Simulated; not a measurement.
Band structure of LiMg3O4 (P1, 8 atoms in the cell).

```yaml
crystal:
  lattice:
    - [4.22941, 0.00000, 0.00000]
    - [0.00000, 4.22941, 0.00000]
    - [0.00000, 0.00000, 4.22941]
  atoms:
    - { symbol: Li, position: [0.00254, 0.00228, 0.00488] }
    - { symbol: Mg, position: [0.00107, 0.50297, 0.51047] }
    - { symbol: Mg, position: [0.48765, 0.99157, 0.49915] }
    - { symbol: Mg, position: [0.49773, 0.49890, 0.99297] }
    - { symbol: O, position: [0.51057, 0.99473, 0.00000] }
    - { symbol: O, position: [0.99978, 0.50019, 0.99111] }
    - { symbol: O, position: [0.50551, 0.50835, 0.50004] }
    - { symbol: O, position: [0.99514, 0.00101, 0.50136] }
```

Computed with PBEsol, PAW files made with PBE (plane waves).

Settings: basis.ecutwfc = 420 eV; kpoints.mp_grid.grid = 4 4 4; hamiltonian.xc = pbesol; hamiltonian.pseudopotentials = {kind: paw} (the program's default PAW files); scf.occupations.method = gaussian; scf.occupations.width = 0.2 eV; kpoints.band_path.npoints = 8.

The starting cell comes from a database of computed structures (which also holds hypothetical and non-ambient phases and stackings), without a prior relaxation at this level. Its atoms were displaced at random from the sites of space group no. 221.

Levels in eV from the Fermi level, bands 25 to 32:
```json
[
 {"point": "Γ", "25": "-1.15", "26": "-1.14", "27": "0.16", "28": "0.16", "29": "0.16", "30": "5.18", "31": "9.92", "32": "9.92"},
 {"point": "X", "25": "-0.98", "26": "-0.66", "27": "-0.66", "28": "-0.43", "29": "-0.42", "30": "8.03", "31": "8.71", "32": "11.34"},
 {"point": "M", "25": "-1.47", "26": "-0.62", "27": "-0.60", "28": "-0.50", "29": "0.11", "30": "9.20", "31": "9.48", "32": "9.75"},
 {"point": "R", "25": "-0.52", "26": "-0.51", "27": "-0.51", "28": "0.10", "29": "0.11", "30": "8.01", "31": "8.14", "32": "8.15"}
]
```

Bands cross the Fermi level along this path, so the cell is metallic at this level.

Keys are those of the program.
